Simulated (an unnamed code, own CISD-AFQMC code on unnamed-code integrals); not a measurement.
CN2, SMILES `[N]C#N` (lower triplet) (charge 0, multiplicity 3). The linear singlet lies higher and needs more than one determinant, so no gap is given.

Cartesian coordinates (Å):
SMILES: C(#N)[N]
```xyz
3

N      1.2135     0.1610     0.0000
C      0.0000     0.0000     0.0000
N     -1.2135    -0.1610     0.0000
```
Charge 0, spin multiplicity 3.

Frozen-core correlation energies in cc-pVTZ at a geometry from B3LYP-D3(BJ)/def2-TZVP, on an HF energy of -146.76293 Ha (<S^2> = 2.39). Wave-function levels are from the unnamed code, the walk from an own CISD-AFQMC code on the unnamed code integrals (time step 0.005/Ha, trial state from CCSD amplitudes, largest double 0.09).

```tsv
level	correlation energy (mHa)
MP2	-418.6
CCSD	-463.2
CCSD(T)	-487.2
```

Problem. What correlation energy does phaseless AFQMC give, and where does it lie among these levels?

Solution. -489.5 ± 0.4 mHa (one standard error). AFQMC minus each level: MP2 -70.9 mHa, CCSD -26.3 mHa, CCSD(T) -2.3 mHa. The trial state is poor here (a large double or spin contamination), so the constraint can bias the walk beyond its error bar.
